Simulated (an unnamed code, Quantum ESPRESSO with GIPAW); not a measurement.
# ZnHOF: from the crystal structure to its NMR spectrum

What would the 19F NMR spectrum of ZnHOF look like, and which site gives which line?

Main program and level: Quantum ESPRESSO with GIPAW 8.0dev (patched build); DFT, PBE, plane-wave PAW (pslibrary 1.0.0 recipes), scalar-relativistic, GIPAW; a patched development version of the program.

### Step 1. Set-up

It takes space group Pnma (No. 62, orthorhombic). Conventional cell: a = 10.228 Å, b = 3.112 Å, c = 4.716 Å, α = 90.00°, β = 90.00°, γ = 90.00°. Nearest to Zn lie 3 O at 2.03 to 2.09 Å and 3 F at 2.10 to 2.14 Å. F has 1 H at 1.77 Å and 3 Zn at 2.10 to 2.14 Å nearest. Nearest to O lie 1 H at 0.98 Å and 3 Zn at 2.03 to 2.09 Å. H has 1 O at 0.98 Å nearest. Farther neighbours and most contacts between anions are not listed.

The cell is an entry of the Crystallography Open Database; it need not be the form that is stable at ambient conditions.

This structure had its atoms relaxed beforehand (DFT, PBE, plane-wave PAW (pslibrary 1.0.0 recipes), Quantum ESPRESSO with GIPAW), starting from the database entry, since shieldings follow bond lengths closely.

### Step 2. Ground state

The shielding is a linear response of the occupied states, which this run provides. It is converged far beyond what an energy needs, since the response uses the wavefunctions themselves. No empty states are asked for: the response is solved without them. The mesh has a spacing of 0.34 Å⁻¹ at most. The PAW files were made with ld1.x from the pslibrary 1.0.0 recipes, with GIPAW reconstruction switched on (the recipe of F slightly mended, as the packaged one fails to give a sound file).

The input, scf.in:

```
&control
  calculation = 'scf'
  prefix = 'x'
  outdir = './tmp/'
  pseudo_dir = './'
/
&system
  ibrav = 0
  nat = 16
  ntyp = 4
  ecutwfc = 55
  ecutrho = 330
  nbnd = 52
/
&electrons
  conv_thr = 1.0d-10
  mixing_beta = 0.7
  electron_maxstep = 100
/
ATOMIC_SPECIES
  Zn 65.380 Zn.pbe-dn-kjpaw_psl.1.0.0-gipaw.UPF
  F 18.998 F.pbe-n-kjpaw_psl.1.0.0-gipaw.UPF
  O 15.999 O.pbe-n-kjpaw_psl.1.0.0-gipaw.UPF
  H 1.008 H.pbe-kjpaw_psl.1.0.0-gipaw.UPF
CELL_PARAMETERS angstrom
  10.22800000 0.00000000 0.00000000
  0.00000000 3.11250000 0.00000000
  0.00000000 0.00000000 4.71650000
ATOMIC_POSITIONS crystal
  Zn 0.87191188 0.25000000 0.47571491
  Zn 0.62808812 0.75000000 0.97571491
  Zn 0.37191188 0.25000000 0.02428509
  Zn 0.12808812 0.75000000 0.52428509
  F 0.80619471 0.75000000 0.19850358
  F 0.69380529 0.25000000 0.69850358
  F 0.30619471 0.75000000 0.30149642
  F 0.19380529 0.25000000 0.80149642
  O 0.55799802 0.25000000 0.20542415
  O 0.94200198 0.75000000 0.70542415
  O 0.05799802 0.25000000 0.29457585
  O 0.44200198 0.75000000 0.79457585
  H 0.08615442 0.25000000 0.09555190
  H 0.41384558 0.75000000 0.59555190
  H 0.58615442 0.25000000 0.40444810
  H 0.91384558 0.75000000 0.90444810
K_POINTS automatic
  2 6 4 0 0 0
```

Run with:

```console
> mpirun -np 4 pw.x -nk 4 -in scf.in > scf.out
```

The program printed:

```text
using ibrav=0 with symmetry is DISCOURAGED, use correct ibrav instead

     bravais-lattice index     =            0
     lattice parameter (alat)  =      19.3281  a.u.
     unit-cell volume          =    1013.2498 (a.u.)^3
     number of atoms/cell      =           16
     number of atomic types    =            4
     number of electrons       =       104.00
     number of Kohn-Sham states=           52
     kinetic-energy cutoff     =      55.0000  Ry
     charge density cutoff     =     330.0000  Ry
     scf convergence threshold =      1.0E-10
     mixing beta               =       0.7000
     number of iterations used =            8  plain     mixing
     Exchange-correlation= SLA-PW-PBX-PBC
                           (   1   4   3   4   0   0   0)
[...]
Zn               12.00    65.38000     Zn( 1.00)
     F                 7.00    18.99800     F ( 1.00)
     O                 6.00    15.99900     O ( 1.00)
     H                 1.00     1.00800     H ( 1.00)

      8 Sym. Ops., with inversion, found ( 6 have fractional translation)
[...]
number of k points=    24
[...]
Dense  grid:   102435 G-vectors     FFT dimensions: ( 120,  36,  54)

     Smooth grid:    55795 G-vectors     FFT dimensions: (  96,  30,  48)

     Check: negative core charge=   -0.000003

     Initial potential from superposition of free atoms

     starting charge     103.9851, renormalised to     104.0000
     Starting wfcs are   72 randomized atomic wfcs

     Self-consistent Calculation

     iteration #  1     ecut=    55.00 Ry     beta= 0.70
     Davidson diagonalization with overlap
     ethr =  1.00E-02,  avg # of iterations =  2.0

     total energy              =   -1383.29788925 Ry
     estimated scf accuracy    <       2.01130242 Ry

     iteration #  2     ecut=    55.00 Ry     beta= 0.70
     Davidson diagonalization with overlap
     ethr =  1.93E-03,  avg # of iterations =  5.8

     total energy              =   -1384.01589686 Ry
     estimated scf accuracy    <       1.71060385 Ry

     iteration #  3     ecut=    55.00 Ry     beta= 0.70
     Davidson diagonalization with overlap
     ethr =  1.64E-03,  avg # of iterations =  2.0

     total energy              =   -1384.02809293 Ry
     estimated scf accuracy    <       0.28632219 Ry

[...]
total energy              =   -1384.33059229 Ry
[...]
iteration # 30     ecut=    55.00 Ry     beta= 0.70
     Davidson diagonalization with overlap
     ethr =  7.64E-12,  avg # of iterations =  2.0

     total energy              =   -1384.33059229 Ry
     estimated scf accuracy    <          3.2E-09 Ry

     iteration # 31     ecut=    55.00 Ry     beta= 0.70
     Davidson diagonalization with overlap
     ethr =  3.09E-12,  avg # of iterations =  4.4

     End of self-consistent calculation
     [one-electron energies left out]

!    total energy              =   -1384.33059229 Ry
     total all-electron energy =    -15774.957140 Ry
     estimated scf accuracy    <          6.0E-12 Ry

     The total energy is the sum of the following terms:
     one-electron contribution =    -446.71379083 Ry
     hartree contribution      =     323.68201298 Ry
     xc contribution           =    -260.70246731 Ry
     ewald contribution        =    -536.00801181 Ry
     one-center paw contrib.   =    -464.58833531 Ry

     convergence has been achieved in  31 iterations
[...]
JOB DONE.
```

The job ended after 2.1 min (4 MPI ranks of Intel Xeon 6975P-C (Granite Rapids), shared host; peak memory 1 GiB; 8.3 min of CPU time).

It converged in 31 cycles to an estimated accuracy of 6e-12 Ry, on 24 irreducible k-points.

### Step 3. GIPAW: job nmr

A uniform field breaks periodicity, so gipaw.x applies it as a wave of small q and takes the limit. It solves for the first-order states, builds the induced current and gets the field at each nucleus by Biot–Savart; the PAW spheres add what the smooth waves miss near the nuclei. pawproj makes the reconstruction use the PAW data sets' own projectors.

The input, nmr.in:

```
&inputgipaw
  job = 'nmr'
  prefix = 'x'
  tmp_dir = './tmp/'
  restart_mode = 'from_scratch'
  verbosity = 'low'
  q_gipaw = 0.01
  spline_ps = .true.
  conv_threshold = 1.0d-11
  use_nmr_macroscopic_shape = .false.
  pawproj(1) = .true.
  pawproj(2) = .true.
  pawproj(3) = .true.
  pawproj(4) = .true.
/
```

Run with:

```console
> mpirun -np 4 gipaw.x -in nmr.in > nmr.out
```

The program printed:

```text
[banner, memory and clock lines left out]
[a note of our patched build left out]

     Parallelizing q-star over 1 images

     IMPORTANT: XC functional enforced from input :
     Exchange-correlation= PBE
                           (   1   4   3   4   0   0   0)
     Any further DFT definition will be discarded
     Please, verify this is what you really want

     Check: negative core charge=   -0.000003
[...]
projs nearly linearly dependent: l=0  n1,n2= 1, 2  s=  0.99968852
[...]
alpha_pv=     44.7459 eV

     spline_ps is .false., expect some extrapolation errors

     q-space interpolation up to    66.00 Rydberg

     GIPAW job: nmr
     NMR macroscopic correction: no
[...]
Computing the magnetic susceptibility     isolve=0    ethr=  0.1000E-10
     Starting from scratch
     k-point #    1 of    24      pool #  1    cpu time:       2.2
[...]
End of magnetic susceptibility calculation

     f-sum rule (1st term):
           -71.4516          0.0000          0.0000
             0.0000        -71.4809          0.0000
             0.0000          0.0000        -71.5331

     f-sum rule (2nd term):
            -2.2418          0.0000          0.0000
             0.0000         -2.2274          0.0000
             0.0000          0.0000         -2.1602

     f-sum rule (should be   -73.6806):
           -73.6935          0.0000          0.0000
             0.0000        -73.7083          0.0000
             0.0000          0.0000        -73.6932

[... susceptibilities left out ...]
     Contributions to the NMR chemical shifts: -------------------------------

     Macroscopic shape contribution in ppm:                    0.00
             0.0000          0.0000          0.0000
             0.0000          0.0000          0.0000
             0.0000          0.0000          0.0000

     Core contribution in ppm:

     Atom  1  Zn  pos: (  0.871912  0.076078  0.219369)  core sigma:        2275.73
     Atom  2  Zn  pos: (  0.628088  0.228234  0.449937)  core sigma:        2275.73
     Atom  3  Zn  pos: (  0.371912  0.076078  0.011199)  core sigma:        2275.73
     Atom  4  Zn  pos: (  0.128088  0.228234  0.241767)  core sigma:        2275.73
     Atom  5  F   pos: (  0.806195  0.228234  0.091537)  core sigma:         306.42
     Atom  6  F   pos: (  0.693805  0.076078  0.322105)  core sigma:         306.42
     Atom  7  F   pos: (  0.306195  0.228234  0.139031)  core sigma:         306.42
     Atom  8  F   pos: (  0.193805  0.076078  0.369599)  core sigma:         306.42
     Atom  9  O   pos: (  0.557998  0.076078  0.094728)  core sigma:         271.07
     Atom 10  O   pos: (  0.942002  0.228234  0.325297)  core sigma:         271.07
     Atom 11  O   pos: (  0.057998  0.076078  0.135840)  core sigma:         271.07
     Atom 12  O   pos: (  0.442002  0.228234  0.366408)  core sigma:         271.07
     Atom 13  H   pos: (  0.086154  0.076078  0.044062)  core sigma:           0.00
     Atom 14  H   pos: (  0.413846  0.228234  0.274630)  core sigma:           0.00
     Atom 15  H   pos: (  0.586154  0.076078  0.186506)  core sigma:           0.00
     Atom 16  H   pos: (  0.913846  0.228234  0.417074)  core sigma:           0.00

     Bare contribution in ppm:

     Atom  1  Zn  pos: (  0.871912  0.076078  0.219369)  bare sigma:          36.64
[...]
Atom  2  Zn  pos: (  0.628088  0.228234  0.449937)  bare sigma:          36.64
[...]
Atom  3  Zn  pos: (  0.371912  0.076078  0.011199)  bare sigma:          36.64
[...]
Atom  4  Zn  pos: (  0.128088  0.228234  0.241767)  bare sigma:          36.64
[...]
Atom  5  F   pos: (  0.806195  0.228234  0.091537)  bare sigma:          88.17
[...]
Atom  6  F   pos: (  0.693805  0.076078  0.322105)  bare sigma:          88.17
[...]
Atom  7  F   pos: (  0.306195  0.228234  0.139031)  bare sigma:          88.17
[...]
Atom  8  F   pos: (  0.193805  0.076078  0.369599)  bare sigma:          88.17
[...]
Atom  9  O   pos: (  0.557998  0.076078  0.094728)  bare sigma:          64.92
[...]
Atom 10  O   pos: (  0.942002  0.228234  0.325297)  bare sigma:          64.92
[...]
Atom 11  O   pos: (  0.057998  0.076078  0.135840)  bare sigma:          64.92
[...]
Atom 12  O   pos: (  0.442002  0.228234  0.366408)  bare sigma:          64.92
[...]
Atom 13  H   pos: (  0.086154  0.076078  0.044062)  bare sigma:          13.22
[...]
Atom 14  H   pos: (  0.413846  0.228234  0.274630)  bare sigma:          13.22
[...]
Atom 15  H   pos: (  0.586154  0.076078  0.186506)  bare sigma:          13.22
[...]
Atom 16  H   pos: (  0.913846  0.228234  0.417074)  bare sigma:          13.22
[...]
Diamagnetic contribution in ppm:

     Atom  1  Zn  pos: (  0.871912  0.076078  0.219369)  dia sigma:         215.60
[...]
Atom  2  Zn  pos: (  0.628088  0.228234  0.449937)  dia sigma:         215.60
[...]
Atom  1  Zn  pos: (  0.871912  0.076078  0.219369)  para_oo sigma:          -4.79
[...]
Atom  2  Zn  pos: (  0.628088  0.228234  0.449937)  para_oo sigma:          -4.79
[...]
Atom  3  Zn  pos: (  0.371912  0.076078  0.011199)  para_oo sigma:          -4.79
[...]
Atom  4  Zn  pos: (  0.128088  0.228234  0.241767)  para_oo sigma:          -4.79
[...]
Atom  5  F   pos: (  0.806195  0.228234  0.091537)  para_oo sigma:          -0.67
[...]
Atom  6  F   pos: (  0.693805  0.076078  0.322105)  para_oo sigma:          -0.67
[...]
Atom  7  F   pos: (  0.306195  0.228234  0.139031)  para_oo sigma:          -0.67
[...]
Atom  8  F   pos: (  0.193805  0.076078  0.369599)  para_oo sigma:          -0.67
[...]
Atom  9  O   pos: (  0.557998  0.076078  0.094728)  para_oo sigma:          -1.52
[...]
Atom 10  O   pos: (  0.942002  0.228234  0.325297)  para_oo sigma:          -1.52
[...]
Atom 11  O   pos: (  0.057998  0.076078  0.135840)  para_oo sigma:          -1.52
[...]
Atom 12  O   pos: (  0.442002  0.228234  0.366408)  para_oo sigma:          -1.52
[...]
Atom 13  H   pos: (  0.086154  0.076078  0.044062)  para_oo sigma:           0.00
[...]
Atom 14  H   pos: (  0.413846  0.228234  0.274630)  para_oo sigma:           0.00
[...]
Atom 15  H   pos: (  0.586154  0.076078  0.186506)  para_oo sigma:           0.00
[...]
Atom 16  H   pos: (  0.913846  0.228234  0.417074)  para_oo sigma:           0.00
[...]
Paramagnetic US L_R Q_R contribution in ppm:

     Atom  1  Zn  pos: (  0.871912  0.076078  0.219369)  para_lq sigma:       -1693.79
[...]
Atom  2  Zn  pos: (  0.628088  0.228234  0.449937)  para_lq sigma:       -1693.79
[...]
Atom  3  Zn  pos: (  0.371912  0.076078  0.011199)  para_lq sigma:       -1693.79
[...]
Atom  4  Zn  pos: (  0.128088  0.228234  0.241767)  para_lq sigma:       -1693.79
[...]
Atom  5  F   pos: (  0.806195  0.228234  0.091537)  para_lq sigma:        -331.31
[...]
Atom  6  F   pos: (  0.693805  0.076078  0.322105)  para_lq sigma:        -331.31
[...]
Atom  7  F   pos: (  0.306195  0.228234  0.139031)  para_lq sigma:        -331.31
[...]
Atom  8  F   pos: (  0.193805  0.076078  0.369599)  para_lq sigma:        -331.31
[...]
Atom  9  O   pos: (  0.557998  0.076078  0.094728)  para_lq sigma:        -213.39
[...]
Atom 10  O   pos: (  0.942002  0.228234  0.325297)  para_lq sigma:        -213.39
[...]
Atom 11  O   pos: (  0.057998  0.076078  0.135840)  para_lq sigma:        -213.39
[...]
Atom 12  O   pos: (  0.442002  0.228234  0.366408)  para_lq sigma:        -213.39
[...]
Atom 13  H   pos: (  0.086154  0.076078  0.044062)  para_lq sigma:           0.00
[...]
Atom 14  H   pos: (  0.413846  0.228234  0.274630)  para_lq sigma:           0.00
[...]
Atom 15  H   pos: (  0.586154  0.076078  0.186506)  para_lq sigma:           0.00
[...]
Atom 16  H   pos: (  0.913846  0.228234  0.417074)  para_lq sigma:           0.00
[...]
Total NMR chemical shifts in ppm: ---------------------------------------
     (adopting the Simpson convention for anisotropy and asymmetry)-----------

     Atom  1  Zn  pos: (  0.871912  0.076078  0.219369)  Total sigma:        1724.29
          1704.7990          0.0000         14.0028
             0.0000       1782.9804          0.0000
             4.2751          0.0000       1685.0817

     Zn      1    anisotropy:     88.04    eta:    0.4581
[...]
Atom  2  Zn  pos: (  0.628088  0.228234  0.449937)  Total sigma:        1724.29
[... its tensor is left out ...]
     Atom  3  Zn  pos: (  0.371912  0.076078  0.011199)  Total sigma:        1724.29
[... its tensor is left out ...]
     Atom  4  Zn  pos: (  0.128088  0.228234  0.241767)  Total sigma:        1724.29
[... its tensor is left out ...]
     Atom  5  F   pos: (  0.806195  0.228234  0.091537)  Total sigma:         292.41
           292.4247          0.0000         14.6059
             0.0000        280.9701         -0.0000
            29.5524         -0.0000        303.8247

     F       5    anisotropy:     42.78    eta:    0.1980
[...]
Atom  6  F   pos: (  0.693805  0.076078  0.322105)  Total sigma:         292.41
[... its tensor is left out ...]
     Atom  7  F   pos: (  0.306195  0.228234  0.139031)  Total sigma:         292.41
[... its tensor is left out ...]
     Atom  8  F   pos: (  0.193805  0.076078  0.369599)  Total sigma:         292.41
[... its tensor is left out ...]
     Atom  9  O   pos: (  0.557998  0.076078  0.094728)  Total sigma:         239.02
           240.3801          0.0000         13.9548
             0.0000        229.9790         -0.0000
            15.1543          0.0000        246.6880

     O       9    anisotropy:     29.12    eta:    0.0689
[...]
Atom 10  O   pos: (  0.942002  0.228234  0.325297)  Total sigma:         239.02
[... its tensor is left out ...]
     Atom 11  O   pos: (  0.057998  0.076078  0.135840)  Total sigma:         239.02
[... its tensor is left out ...]
     Atom 12  O   pos: (  0.442002  0.228234  0.366408)  Total sigma:         239.02
[... its tensor is left out ...]
     Atom 13  H   pos: (  0.086154  0.076078  0.044062)  Total sigma:          14.24
             9.2223          0.0000         -9.1509
            -0.0000          4.4894          0.0000
            -8.8955          0.0000         28.9959

     H      13    anisotropy:     27.39    eta:    0.0676
[...]
Atom 14  H   pos: (  0.413846  0.228234  0.274630)  Total sigma:          14.24
[... its tensor is left out ...]
     Atom 15  H   pos: (  0.586154  0.076078  0.186506)  Total sigma:          14.24
[... its tensor is left out ...]
     Atom 16  H   pos: (  0.913846  0.228234  0.417074)  Total sigma:          14.24
[... its tensor is left out ...]
```

The job ended after 17 min (4 MPI ranks; peak memory 0.56 GiB; 67 min of CPU time).

The f-sum rule is met to 0.028 of 73.7 (0.04 %). Converged shieldings require that this miss be small, but a small miss does not prove them.

From the symmetric part of each tensor, with principal values σ11 ≤ σ22 ≤ σ33: σ_iso is their mean, the span is σ33 − σ11 and the skew 3(σ_iso − σ22)/span. (gipaw.x prints an anisotropy in another convention.)

| site | atom no. | atoms in cell | σ_iso (ppm) | span (ppm) | skew |
| --- | --- | --- | --- | --- | --- |
| Zn | 1 | 4 | 1724 | 101 | 0.47 |
| F | 5 | 4 | 292.4 | 45.6 | 0.75 |
| O | 9 | 4 | 239.0 | 29.8 | 0.91 |
| H | 13 | 4 | 14.24 | 28.01 | 0.91 |

The macroscopic shape term is switched off. For a spherical sample the valence susceptibility of this run would add about 10 ppm to every site, a rough estimate, since the susceptibility converges slowly and lacks part of the PAW terms. Differences within the crystal don't depend on it, but shieldings of different compounds can't be compared to better than a few ppm without it.

In this run the largest span is that of Zn (site symmetry m), with principal values 1681, 1708 and 1783 ppm. On H the most shielded direction lies 4° off its short bond to O.

(Continued in part 2 of 2.)

[Banner, clock, file and message-heading lines were taken out of the pw.x and gipaw.x logs.]

[Logs are printed without paths, hosts, clocks, repeated set-up lines and the standing remarks that a program may print on its own settings, such as how far it seeks lower states.]

[Hosts, paths, dates, database ids (printed as entryN), source tags and the programs' standing remarks are cut or masked in the printed files.]

[Where no reference line passes its bar on scatter, no shift is given, so a measured shift of this compound may stand uncompared.]
